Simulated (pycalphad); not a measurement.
CALPHAD calculation (pycalphad, COST 507 light-alloy database (1999)), 1 atm. No gas phase is included, though pure Mg would boil below 1327 °C. These are 1990s assessments: newer ones move some temperatures and phases. Diffusion is slow at the low end, where real alloys seldom reach equilibrium.

## Mg-24.97Al-0.2805Li (wt.%): equilibrium cooling sequence

```json
[
 {"T (°C)": "503.1", "phases above": "liquid", "phases below": "hcp + liquid"},
 {"T (°C)": "429.5", "phases above": "hcp + liquid", "phases below": "ALMG_GAMMA + hcp + liquid"},
 {"T (°C)": "419.2", "phases above": "ALMG_GAMMA + hcp + liquid", "phases below": "ALMG_GAMMA + hcp"},
 {"T (°C)": "281.3", "phases above": "ALMG_GAMMA + hcp", "phases below": "ALLI + ALMG_GAMMA + hcp"}
]
```

Changes were sought between steps of 40 K, so a narrower field can be missed.

Database names, with the compositions (at.%) that they take in these runs: ALMG_GAMMA: Mg 59 Al 41; ALLI: Al 51 Li 49.
